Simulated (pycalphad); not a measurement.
**Effect of Zn content in Al-Zn**

CALPHAD calculation (pycalphad, COST 507 light-alloy database (1999)), 1 atm. The data set is of 1999 and partly superseded. Amounts are mole fractions of atoms. Kinetics are ignored, which matters at the lower temperatures.

```csv
alloy,liquidus (K),first solid,solidus (K),phases at 460 K
Al-1.18Zn (at.%),929,FCC_A1,922,FCC_A1 1.00
Al-2.37Zn (at.%),924,FCC_A1,912,FCC_A1 1.00
Al-4.73Zn (at.%),915,FCC_A1,891,FCC_A1 1.00
Al-7.09Zn (at.%),907,FCC_A1,872,"FCC_A1 0.98, HCP_ZN 0.02"
Al-14.19Zn (at.%),883,FCC_A1,819,"FCC_A1 0.90, HCP_ZN 0.10"
```

FCC_A1 is fcc; HCP_ZN is hcp (Zn).
